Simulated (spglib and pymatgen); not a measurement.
```cif
data_As4Co4Rh4
_chemical_formula_sum 'Co4 As4 Rh4'
_space_group_name_H-M_alt 'Pnma'
_space_group_IT_number 62
_space_group_name_Hall '-P 2ac 2n'
_cell_length_a 5.95988
_cell_length_b 3.79958
_cell_length_c 7.02104
_cell_angle_alpha 90.000
_cell_angle_beta 90.000
_cell_angle_gamma 90.000
loop_
_atom_site_label
_atom_site_type_symbol
_atom_site_symmetry_multiplicity
_atom_site_Wyckoff_symbol
_atom_site_fract_x
_atom_site_fract_y
_atom_site_fract_z
_atom_site_occupancy
Co1 Co 4 c 0.35695 0.25000 0.43763 1
As1 As 4 c 0.23751 0.25000 0.12471 1
Rh1 Rh 4 c 0.03448 0.75000 0.32954 1
```

Question: Do the factor-group analysis of the Γ-point phonons.

Answer: Point group mmm, 12 atoms in the primitive cell, 36 modes. Γ = 6Ag + 3B1g + 6B2g + 3B3g + 3Au + 6B1u + 3B2u + 6B3u. Acoustic: B1u + B2u + B3u. IR active: 5B1u + 2B2u + 5B3u. Raman active: 6Ag + 3B1g + 6B2g + 3B3g. Silent: 3Au. (Labels as in phonopy's character tables, standard setting.)

Coordinates from mp-22546 of the Materials Project (computed, not measured). Analysis: spglib and pymatgen, 0.01 Å.
